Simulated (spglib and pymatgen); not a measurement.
Space group I-4m2 (No. 119); a = 3.848 Å, b = 3.848 Å, c = 27.206 Å, α = 90.00°, β = 90.00°, γ = 90.00°

| atom | site | symmetry | x | y | z |
|---|---|---|---|---|---|
| Zn | 4e | 2mm. | 0.0000 | 0.0000 | 0.3044 |
| Zn | 4e | 2mm. | 0.0000 | 0.0000 | 0.0977 |
| Zn | 2b | -4m2 | 0.0000 | 0.0000 | 0.5000 |
| Se | 2d | -4m2 | 0.5000 | 0.0000 | 0.2500 |
| S | 4f | 2mm. | 0.0000 | 0.5000 | 0.1466 |
| S | 4f | 2mm. | 0.5000 | 0.0000 | 0.0488 |

Q: Expand the sites to the full conventional cell.

A: 20 atoms, in fractional coordinates:

```
atom       x       y       z
----  ------  ------  ------
Zn    0.0000  0.0000  0.3044
Zn    0.0000  0.0000  0.6956
Zn    0.5000  0.5000  0.1956
Zn    0.5000  0.5000  0.8044
Zn    0.0000  0.0000  0.0977
Zn    0.0000  0.0000  0.9023
Zn    0.5000  0.5000  0.4023
Zn    0.5000  0.5000  0.5977
Zn    0.0000  0.0000  0.5000
Zn    0.5000  0.5000  0.0000
Se    0.0000  0.5000  0.7500
Se    0.5000  0.0000  0.2500
S     0.0000  0.5000  0.1466
S     0.0000  0.5000  0.3534
S     0.5000  0.0000  0.6466
S     0.5000  0.0000  0.8534
S     0.0000  0.5000  0.5488
S     0.0000  0.5000  0.9512
S     0.5000  0.0000  0.0488
S     0.5000  0.0000  0.4512
```

Structure: Materials Project mp-1215580, relaxed with DFT. (spglib and pymatgen; tolerance 0.01 Å.)
